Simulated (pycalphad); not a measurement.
CALPHAD calculation (pycalphad, COST 507 light-alloy database (1999)), 1 atm. No gas phase is included, though pure Al would boil below 3050 K. The data set is of 1999 and partly superseded. Diffusion is slow at the low end, where real alloys seldom reach equilibrium.

Question: How does the equilibrium phase assembly of W-0.9232Al (wt.%) change on cooling from 3050 K to 550 K?

Answer: 
```
T (K)   phases above  phases below
------  ------------  ------------
2533.0  bcc + liquid           bcc
842.8            bcc    AL4W + bcc
```
Changes were sought between steps of 100 K, so a narrower field can be missed. At the top of the range, 3050 K, the alloy is not yet fully liquid: it holds bcc + liquid.

Database names, with the compositions (at.%) that they take in these runs: AL4W: Al 80 W 20.
